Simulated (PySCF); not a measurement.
The scaffold benzene 1,4 carries different groups X. Gas-phase values, no solvent. One relaxed conformer stands for each flexible species; it need not be the lowest. Strings in code marks are SMILES.

The T1 excitation (TDA) from two functionals at the same geometries (B3LYP-D3(BJ)/def2-SVP), both in PySCF: PBE-D3(BJ)/def2-SVP and B3LYP-D3(BJ)/def2-SVP. B3LYP has the VWN-RPA correlation part, as in Gaussian. Excitations are Tamm–Dancoff values on a coarser integration grid. The basis has no diffuse functions, so Rydberg states are missing or too high.

| species | PBE-D3(BJ)/def2-SVP (eV) |
|---|---|
| X = fluoro (`Fc1ccc(F)cc1`) | 3.98 |
| X = ethynyl (`C(#C)c1ccc(cc1)C#C`) | 2.93 |
| X = trifluoromethyl (`FC(F)(F)c1ccc(C(F)(F)F)cc1`) | 4.06 |
| X = formyl (`C(=O)c1ccc(C=O)cc1` (O–C–C–C torsion 0°, C–C–C–O torsion 180°)) | 2.30 |
| X = boryl (`Bc1ccc(B)cc1`) | 2.86 |
| X = hydroxy (`Oc1ccc(O)cc1` (H–O–C–C torsion 0°, C–C–O–H torsion -180°)) | 3.36 |

### Question
What does B3LYP-D3(BJ)/def2-SVP give for each?

### Answer

- X = fluoro (`Fc1ccc(F)cc1`): 4.15
- X = ethynyl (`C(#C)c1ccc(cc1)C#C`): 3.04
- X = trifluoromethyl (`FC(F)(F)c1ccc(C(F)(F)F)cc1`): 4.04
- X = formyl (`C(=O)c1ccc(C=O)cc1` (O–C–C–C torsion 0°, C–C–C–O torsion 180°)): 2.90
- X = boryl (`Bc1ccc(B)cc1`): 3.10
- X = hydroxy (`Oc1ccc(O)cc1` (H–O–C–C torsion 0°, C–C–O–H torsion -180°)): 3.60
Over these rows, drawn at random from the members with no instability flagged (it was tested for open shells, ions and some series alone), PBE minus B3LYP-D3(BJ): mean -0.22 eV, from -0.60 eV to +0.02 eV.
